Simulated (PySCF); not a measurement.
Gas-phase reaction: 2 BaCl2 + Br2 ⇌ 2 BaBr + 4 Cl

Computed with PySCF (xtb for GFN2) and rigid-rotor harmonic-oscillator thermochemistry at 1 bar. Table values come from the NASA 1993 polynomials. † marks an energy on the PBE0/def2-TZVP geometry and frequencies; other levels use their own. MP2 and CCSD(T) freeze the core. Open shells (unrestricted): BaBr (multiplicity 2), Cl (multiplicity 2); the rest are closed-shell singlets. GFN2 has no spin-polarisation term. Spin-orbit splitting is ignored; it lowers the true energy and changes the entropy of Cl. B3LYP is the form with VWN-RPA correlation. Ba: scalar-relativistic def2 core potential, no spin-orbit coupling. Br: all electrons, no relativistic terms. MP2 isn't extrapolated to the basis-set limit. CCSD(T) isn't extrapolated to the basis-set limit. The table's entry may be an old estimate for BaCl2, BaBr (not checked at source).

```csv
level,"ΔH°(298 K), kJ"
table,1230.6
B3LYP/def2-TZVP†,1204.8
CCSD(T)/def2-TZVPP†,1187.7
GFN2-xTB,866.8
MP2/def2-SVP†,1103.1
MP2/def2-TZVPP†,…
PBE/def2-SVP,1288.0
PBE0/def2-QZVP†,…
PBE0/def2-SVP†,1245.5
r2SCAN/def2-TZVP†,…
LDA/def2-TZVP†,…
```

Task: Some entries are withheld; supply them.

Result: 
- MP2/def2-TZVPP†, ΔH°(298 K), kJ: 1243.7
- PBE0/def2-QZVP†, ΔH°(298 K), kJ: 1262.4
- r2SCAN/def2-TZVP†, ΔH°(298 K), kJ: 1270.8
- LDA/def2-TZVP†, ΔH°(298 K), kJ: 1417.6
